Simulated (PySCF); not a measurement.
C2H2BFO2, SMILES C1(COB1F)=O. Coordinates come from a PBE-D3(BJ)/def2-SVP optimisation. The structure was generated by enumeration, and PubChem lists no compound with its InChIKey, so it may never have been made.

Computed equilibrium geometry at PBE-D3(BJ)/def2-SVP (PySCF confirms it by a frequency run) as Cartesian coordinates in Å, and its point group:
point group Cs.
```xyz
8

O      1.2102     1.7158     0.0000
C      0.3859     0.8357     0.0000
C     -1.1733     0.8398     0.0000
O     -1.2120    -0.6311     0.0000
B      0.1536    -0.7812     0.0000
F      0.8079    -1.9264     0.0000
H     -1.6505     1.2566    -0.9118
H     -1.6505     1.2566     0.9118
```
